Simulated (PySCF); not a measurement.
Gas-phase reaction: 3 GeH₃Cl + 2 Ge₃H₈ → 4 Ge₂H₆ + GeHCl₃

Method: PySCF energies plus ideal-gas RRHO corrections (1 bar). † marks an energy on the PBE0/def2-TZVP geometry and frequencies; other levels use their own. MP2 freezes the core. 6-31G* has spherical d functions here. All species are closed-shell singlets. Ge: all electrons, no relativistic terms. MP2 isn't extrapolated to the basis-set limit.

```csv
level,"ΔH°(298 K), kJ"
BLYP/def2-TZVP†,-1
HF/6-31G*,[?]
HF/def2-TZVP†,[?]
MP2/def2-SVP†,-2
PBE/def2-TZVP†,-3
LDA/def2-TZVP†,[?]
```

### Question
Some entries are withheld; supply them.

### Answer

- HF/6-31G*, ΔH°(298 K), kJ: 20
- HF/def2-TZVP†, ΔH°(298 K), kJ: 15
- LDA/def2-TZVP†, ΔH°(298 K), kJ: -11
